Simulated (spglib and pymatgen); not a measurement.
```cif
data_LiTe2Ti
_chemical_formula_sum 'Li1 Ti1 Te2'
_space_group_name_H-M_alt 'P-3m1'
_space_group_IT_number 164
_space_group_name_Hall '-P 3 2"'
_cell_length_a 4.00215
_cell_length_b 4.00215
_cell_length_c 6.87855
_cell_angle_alpha 90.000
_cell_angle_beta 90.000
_cell_angle_gamma 120.000
loop_
_atom_site_label
_atom_site_type_symbol
_atom_site_symmetry_multiplicity
_atom_site_Wyckoff_symbol
_atom_site_fract_x
_atom_site_fract_y
_atom_site_fract_z
_atom_site_occupancy
Li1 Li 1 b 0.00000 0.00000 0.50000 1
Ti1 Ti 1 a 0.00000 0.00000 0.00000 1
Te1 Te 2 d 0.33333 0.66667 0.23864 1
```

**Question.** Decompose the zone-centre vibrations into irreducible representations and say which are IR or Raman active.

**Answer.** Point group -3m, 4 atoms in the primitive cell, 12 modes. Γ = A1g + Eg + 3A2u + 3Eu. Acoustic: A2u + Eu. IR active: 2A2u + 2Eu. Raman active: A1g + Eg. Silent: none. (Labels as in phonopy's character tables, standard setting.)

The structure is the DFT-relaxed one (GGA, GGA+U or r2SCAN) of Materials Project entry mp-10189. By spglib and pymatgen, symprec 0.01 Å.
